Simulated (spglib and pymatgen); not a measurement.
Space group P-31m (No. 162); a = 5.955 Å, b = 5.955 Å, c = 6.468 Å, α = 90.00°, β = 90.00°, γ = 120.00°

```csv
atom,site,symmetry,x,y,z
Ag,2e,3.m,0.0000,0.0000,0.2242
Ag,3f,..2/m,0.0000,0.5000,0.0000
Pb,2d,3.2,0.3333,0.6667,0.5000
O,6k,..m,0.3778,0.3778,0.6923
```

In the conventional cell, repeated periodically, the Pb atom at (0.3333, 0.6667, 0.5000) of the first cell is removed; no atom relaxes.

Q: Give the symmetry of the changed crystal and its independent sites.

A: Trigonal, point group 32 (order 6, from 12), Pearson symbol hP12. Sites in one of the equivalent settings:

Space group P312 (No. 149); a = b = 5.9555 Å, c = 6.4676 Å, α = β = 90.00°, γ = 120.00°

```
atom  site  symmetry       x       y       z
----  ----  --------  ------  ------  ------
Ag      2g       3..  0.0000  0.0000  0.2242
Ag      3j       ..2  0.0000  0.5000  0.0000
Pb      1f       3.2  0.6667  0.3333  0.5000
O       6l         1  0.3778  0.3778  0.6923
```

The structure is the DFT-relaxed one (GGA, GGA+U or r2SCAN) of Materials Project entry mp-22286. Analysis: spglib and pymatgen, 0.01 Å.
